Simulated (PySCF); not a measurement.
Gas-phase reaction: 2 CH2Cl2 + CCl4 ⇌ 4 Cl2 + C3H4 (allene)

Energies from PySCF (xtb for GFN2), thermal terms from the rigid-rotor harmonic-oscillator model, ideal gas at 1 bar. The comparison is the NASA 1993 polynomial table, which mixes measured and estimated data. † marks an energy on the PBE0/def2-TZVP geometry and frequencies; other levels use their own. All species are closed-shell singlets.

```csv
level,"ΔH°(298 K), kJ"
table,477.5
GFN2-xTB,313.2
M06-2X/def2-TZVP†,471.5
PBE/def2-TZVP†,___
r2SCAN/def2-TZVP†,___
LDA/def2-TZVP†,___
```

### Question
What belongs in the gaps?

### Answer

- PBE/def2-TZVP†, ΔH°(298 K), kJ: 444.6
- r2SCAN/def2-TZVP†, ΔH°(298 K), kJ: 488.8
- LDA/def2-TZVP†, ΔH°(298 K), kJ: 541.3
